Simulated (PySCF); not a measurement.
Computed IR spectrum (relative IR intensity) of a molecule C3H4O2. Coordinates come from a PBE-D3(BJ)/def2-SVP optimisation. The values are those of a single conformer. Computed with PBE-D3(BJ)/def2-SVP (PySCF). Frequencies are harmonic and unscaled.

ν (cm⁻¹): 314 (w), 536 (vw), 763 (w), 1020 (vw), 1129 (m), 1266 (m), 1315 (w), 1346 (w), 1453 (w), 1636 (m), 1655 (s), 2338 (vs), 2924 (m), 3068 (vw) (against the strongest line: vs over 80 %, s over 45 %, m over 15 %, w over 4 %, vw less)

Q: Identify the compound among the candidates.
A. C=C1OCO1
B. O=C1COC1
C. O=C/C=C\O
D. C1=COCO1

A: C, O=C/C=C\O
